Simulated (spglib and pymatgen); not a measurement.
Li(SiRh)₂ structure problem

```cif
data_Li2Rh4Si4
_chemical_formula_sum 'Li2 Si4 Rh4'
_space_group_name_H-M_alt 'P4/mbm'
_space_group_IT_number 127
_space_group_name_Hall '-P 4 2ab'
_cell_length_a 6.98877
_cell_length_b 6.98877
_cell_length_c 2.74070
_cell_angle_alpha 90.000
_cell_angle_beta 90.000
_cell_angle_gamma 90.000
loop_
_atom_site_label
_atom_site_type_symbol
_atom_site_symmetry_multiplicity
_atom_site_Wyckoff_symbol
_atom_site_fract_x
_atom_site_fract_y
_atom_site_fract_z
_atom_site_occupancy
Li1 Li 2 a 0.00000 0.00000 0.00000 1
Si1 Si 4 g 0.14497 0.35503 0.00000 1
Rh1 Rh 4 h 0.35007 0.14993 0.50000 1
```

Q: List the strongest reflections for neutron radiation (λ = 1.5401 Å).

A: Simulated powder pattern, neutron, λ = 1.5401 Å (kinematic, ideal powder, no thermal factors, coherent scattering alone; the 30 strongest lines at most, above 1 %, up to 2θ = 90°):

```csv
2θ (°),d (Å),I/Imax (%),hkl
17.93,4.942,47,(110)
25.46,3.494,17,(200)
28.53,3.125,3.4,(210)
32.64,2.741,2.6,(001)
40.78,2.210,21,(310)
43.89,2.061,100,(211)
49.62,1.835,1.1,(221)
52.30,1.747,27,(400)
53.18,1.720,4.4,(311)
55.74,1.647,27,(330)
58.23,1.583,12,(321)
59.04,1.563,1.0,(420)
64.57,1.442,17,(411)
68.38,1.370,8.6,(002)
69.11,1.358,1.9,(421)
71.34,1.321,8.2,(112)
72.79,1.298,1.0,(520)
74.26,1.276,5.4,(202)
75.70,1.255,1.3,(212)
76.40,1.245,2.5,(431)
77.11,1.235,6.7,(440)
82.07,1.173,61,(521)
82.77,1.165,7.3,(600)
82.78,1.165,15,(312)
88.35,1.105,3.0,(620)
89.05,1.098,1.5,(531)
```

Coordinates from mp-975044 of the Materials Project (computed, not measured). Worked out with spglib and pymatgen to 0.01 Å.
